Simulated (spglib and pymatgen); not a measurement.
Total pair distribution g(r) of the ideal crystal, all pairs weighted alike, broadened by a Gaussian of σ = 0.08 Å:

```
r (Å) | g(r)
      1.9 |  0.00
      2.0 |  0.03
      2.1 | ###### 0.61
      2.2 | ############################## 2.94
      2.3 | ############################## 2.97
      2.4 | ###### 0.63
      2.5 |  0.03
      2.6 | ## 0.20
      2.7 | ############### 1.49
      2.8 | ######################## 2.36
      2.9 | ############## 1.39
      3.0 | ############# 1.24
      3.1 | ########### 1.06
      3.2 | ################ 1.61
      3.3 | ############################ 2.78
      3.4 | ##################### 2.04
      3.5 | ##### 0.47
      3.6 |  0.03
      3.7 |  0.00
      3.8 |  0.01
      3.9 | ## 0.20
      4.0 | ########## 1.04
      4.1 | ############### 1.47
      4.2 | ###### 0.58
      4.3 | #### 0.35
      4.4 | ##### 0.46
      4.5 | ### 0.32
      4.6 | ############### 1.45
      4.7 | ######################### 2.45
      4.8 | ########### 1.05
      4.9 | ######## 0.83
      5.0 | ############### 1.45
      5.1 | ######################## 2.33
      5.2 | ################## 1.77
      5.3 | ###### 0.59
      5.4 | ##### 0.48
      5.5 | ###### 0.62
      5.6 | ##### 0.53
      5.7 | ###### 0.55
      5.8 | #### 0.37
      5.9 | ######### 0.91
      6.0 | ############### 1.46
```

Question: Which structure gives this pair distribution?
A) SiC, P6₃mc (No. 186), a = b = 3.0735 Å, c = 5.0453 Å, α = β = 90.00°, γ = 120.00°
B) ScAl3, Pm-3m (No. 221), a = b = c = 4.0878 Å, α = β = γ = 90.00°
C) ScF3, R32, hexagonal axes (No. 155), a = b = 5.7455 Å, c = 7.0684 Å, α = β = 90.00°, γ = 120.00°
D) Sc4C3, I-43d (No. 220), a = b = c = 7.2144 Å, α = β = γ = 90.00°

Answer: D, Sc4C3, I-43d (No. 220), a = b = c = 7.2144 Å, α = β = γ = 90.00°

Other candidates: ScAl3, DFT-relaxed, Materials Project mp-2121; SiC, DFT-relaxed, Materials Project mp-7140; ScF3, DFT-relaxed, Materials Project mp-559092.

Structure: Materials Project mp-15661, relaxed with DFT. Analysis: spglib and pymatgen, 0.01 Å.
